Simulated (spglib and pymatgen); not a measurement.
Simulated powder pattern, Fe Kα, λ = 1.93735 Å (kinematic, ideal powder, no thermal factors, no anomalous dispersion; the 14 strongest lines at most, above 1 %, up to 2θ = 90°):

```json
[
 {"2θ (°)": "12.18", "I/Imax (%)": "100"},
 {"2θ (°)": "20.47", "I/Imax (%)": "9.3"},
 {"2θ (°)": "23.68", "I/Imax (%)": "11"},
 {"2θ (°)": "29.62", "I/Imax (%)": "26"},
 {"2θ (°)": "31.66", "I/Imax (%)": "32"},
 {"2θ (°)": "32.90", "I/Imax (%)": "9.6"},
 {"2θ (°)": "33.13", "I/Imax (%)": "26"},
 {"2θ (°)": "35.42", "I/Imax (%)": "12"},
 {"2θ (°)": "36.97", "I/Imax (%)": "9.4"},
 {"2θ (°)": "41.13", "I/Imax (%)": "15"},
 {"2θ (°)": "41.63", "I/Imax (%)": "25"},
 {"2θ (°)": "42.13", "I/Imax (%)": "10"},
 {"2θ (°)": "42.14", "I/Imax (%)": "23"},
 {"2θ (°)": "69.53", "I/Imax (%)": "9.6"}
]
```

Pick the candidate that matches the pattern.
A) Na2MnAsCO7, P2₁/m (No. 11), a = 5.3925 Å, b = 6.7949 Å, c = 9.1408 Å, α = γ = 90.00°, β = 92.19°
B) Na2CrAsCO7, P2₁/m (No. 11), a = 5.3575 Å, b = 6.7420 Å, c = 9.1271 Å, α = γ = 90.00°, β = 92.23°
C) Na2CoAsCO7, P2₁/m (No. 11), a = 5.3672 Å, b = 6.6009 Å, c = 9.1290 Å, α = γ = 90.00°, β = 92.81°
D) Na3FeAsCO7, P2₁/m (No. 11), a = 5.1480 Å, b = 6.6793 Å, c = 9.1370 Å, α = γ = 90.00°, β = 90.66°

A, Na2MnAsCO7, P2₁/m (No. 11), a = 5.3925 Å, b = 6.7949 Å, c = 9.1408 Å, α = γ = 90.00°, β = 92.19°

Other candidates: Na3FeAsCO7, DFT-relaxed, Materials Project mp-771144; Na2CoAsCO7, DFT-relaxed, Materials Project mp-772664; Na2CrAsCO7, DFT-relaxed, Materials Project mp-771169.

The structure is the DFT-relaxed one (GGA, GGA+U or r2SCAN) of Materials Project entry mp-773119. Analysis: spglib and pymatgen, 0.01 Å.
